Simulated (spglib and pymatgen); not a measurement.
Space group Pc (No. 7); a = 7.802 Å, b = 9.423 Å, c = 7.825 Å, α = γ = 90.00°, β = 96.52°

| atom | site | symmetry | x | y | z |
|---|---|---|---|---|---|
| Na | 2a | 1 | 0.0415 | 0.4441 | 0.3305 |
| Na | 2a | 1 | 0.5371 | 0.5129 | 0.3364 |
| Ag | 2a | 1 | 0.0005 | 0.0445 | 0.0003 |
| Ag | 2a | 1 | 0.5039 | 0.0616 | 0.7931 |
| H | 2a | 1 | 0.8649 | 0.3098 | 0.0209 |
| H | 2a | 1 | 0.7573 | 0.2828 | 0.1715 |
| H | 2a | 1 | 0.3817 | 0.7057 | 0.0452 |
| H | 2a | 1 | 0.2518 | 0.7013 | 0.1826 |
| S | 2a | 1 | 0.3245 | 0.0827 | 0.0479 |
| S | 2a | 1 | 0.8133 | 0.0833 | 0.7115 |
| S | 2a | 1 | 0.3320 | 0.3004 | 0.1044 |
| S | 2a | 1 | 0.8290 | 0.7028 | 0.1399 |
| O | 2a | 1 | 0.2955 | 0.3195 | 0.2850 |
| O | 2a | 1 | 0.5094 | 0.3502 | 0.0848 |
| O | 2a | 1 | 0.2023 | 0.6308 | 0.4812 |
| O | 2a | 1 | 0.8007 | 0.6174 | 0.2948 |
| O | 2a | 1 | 0.6941 | 0.3212 | 0.4961 |
| O | 2a | 1 | 0.0043 | 0.6764 | 0.0923 |
| O | 2a | 1 | 0.8767 | 0.2867 | 0.1446 |
| O | 2a | 1 | 0.3751 | 0.6941 | 0.1686 |

Primitive lattice vectors (Å):
```
 7.8020   0.0000   0.0000
 0.0000   9.4231   0.0000
-0.8883   0.0000   7.7746
```

Question: Give the reciprocal lattice vectors (with 2π) and the volume of the Brillouin zone.

Answer: rows in 1/Å:
```
0.8053  0.0000  0.0920
0.0000  0.6668  0.0000
0.0000  0.0000  0.8082
```

Zone volume 0.4340 Å⁻³.

Question: How many irreducible k-points remain of a Γ-centred 6×6×6 mesh, with time reversal?

Answer: 80 of 216.

Coordinates from mp-1196131 of the Materials Project (computed, not measured). (spglib and pymatgen; tolerance 0.01 Å.)
